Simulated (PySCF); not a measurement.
Calculation: ωB97X-D3(BJ)/def2-TZVP // B3LYP-D3(BJ)/def2-TZVP (PySCF). Gas-phase values, no solvent. One relaxed conformer stands for a flexible species; it need not be the lowest. Excitations are Tamm–Dancoff values on a coarser integration grid. The basis has no diffuse functions, so Rydberg states are missing or too high.

Reference species (SMILES): `CO[SiH2]O` (C–O–Si–O torsion -165°, O–Si–O–H torsion 55°) (neutral, multiplicity 1).

```
Item                       Result
----------------------  ---------
HOMO                    -10.69 eV
S1 oscillator strength      0.003
T1 excitation (TDA)       7.54 eV
```

Changed species: `OC[SiH2]O`.

### Question
Give the shifts of the HOMO, S1 oscillator strength and T1 excitation (TDA).

### Answer
the HOMO increases by 0.70 eV, to -9.99 eV; the S1 oscillator strength is nearly the same; the T1 excitation (TDA) falls by 1.20 eV, to 6.34 eV.
